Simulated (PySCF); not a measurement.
Gas-phase reaction: 3 SnH₂ + 2 C₃H₆ (propylene) + 6 CH₃ ⇌ 3 Sn(CH₃)₄

Computed with PySCF and rigid-rotor harmonic-oscillator thermochemistry at 1 bar. † marks an energy on the PBE0/def2-TZVP geometry and frequencies; other levels use their own. Open shells (unrestricted): CH₃ (multiplicity 2); the rest are closed-shell singlets. Sn: scalar-relativistic def2 core potential, no spin-orbit coupling. SnH₂: computed as isolated molecules; such fragments, hydroxides, amides, oligomers or adducts are transient or little studied in the gas.

PBE0/def2-TZVP gives ΔH°(298 K) = -1629 kJ.

Problem. What do HF/def2-TZVP†, ωB97M-V/def2-TZVP†, PBE0/def2-SVP† give?

Solution. HF/def2-TZVP†: -1073 kJ; ωB97M-V/def2-TZVP†: -1686 kJ; PBE0/def2-SVP†: -1608 kJ. For scale, ΔH°(298 K) is -1629 kJ at this level, -1686 kJ at ωB97M-V/def2-TZVP†, and runs from -1988 to -1073 kJ over the 16 levels computed († marks an energy on the PBE0/def2-TZVP geometry).
